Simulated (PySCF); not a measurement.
Gas-phase reaction: 3 GeH₃ + GeO ⇌ OH + 4 GeH₂

Energies from PySCF, thermal terms from the rigid-rotor harmonic-oscillator model, ideal gas at 1 bar. † marks an energy on the PBE0/def2-TZVP geometry and frequencies. Open shells (unrestricted): GeH₃ (multiplicity 2), OH (multiplicity 2, electronic degeneracy 4); the rest are closed-shell singlets. Spin-orbit splitting is ignored; it lowers the true energy and changes the entropy of OH. Ge: all electrons, no relativistic terms. GeH₃, GeH₂: computed as isolated molecules; such fragments, hydroxides, amides, oligomers or adducts are transient or little studied in the gas. The harmonic model lacks anharmonicity and excited electronic states, which grow with temperature; levels with a mode under 35 cm⁻¹ are left out.

| level | ΔE electronic, kJ | ΔH°(298 K), kJ | ΔS°(298 K), J/K | ΔG°(1000 K), kJ |
|---|---|---|---|---|
| HF/def2-TZVP† | 344 | 325 | 152 | 171 |
| PBE/def2-TZVP† | 457 | 438 | 152 | 284 |
| PBE0/def2-SVP† | 445 | 426 | 152 | 272 |
| r2SCAN/def2-TZVP† | 494 | 475 | 152 | 321 |
| LDA/def2-TZVP† | 533 | 515 | 152 | 360 |
| ωB97M-V/def2-TZVP† | 408 | 390 | 152 | 235 |
| ωB97X-V/def2-TZVP† | 424 | 405 | 152 | 251 |
ΔH° is lowest at HF/def2-TZVP† and highest at LDA/def2-TZVP†. No reference value is set beside these.
